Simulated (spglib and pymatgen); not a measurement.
## SmGdSe₂ structure problem

SmGdSe₂: trigonal, a = 4.1374 Å, b = 4.1374 Å, c = 20.3234 Å, α = 90.00°, β = 90.00°, γ = 120.00°.

Q: Give the spacings of the planes (233) and (-2 1 1) and the angle between them.

A: d(233) = 0.816 Å, d(-2 1 1) = 2.058 Å, angle between normals 112.3°; both lie in the zone [0 -1 1].

Q: Compute d for (103) and (-1 1 2) and their interplanar angle.

A: d(103) = 3.167 Å, d(-1 1 2) = 3.379 Å, angle between normals 105.2°; both lie in the zone [-3 -5 1].

Q: Give the spacings of the planes (-2 0 3) and (0 1 -1) and the angle between them.

A: d(-2 0 3) = 1.732 Å, d(0 1 -1) = 3.529 Å, angle between normals 121.4°; both lie in the zone [-3 -2 -2].

Structure: Materials Project mp-1218995, relaxed with DFT. (spglib and pymatgen; tolerance 0.01 Å.)
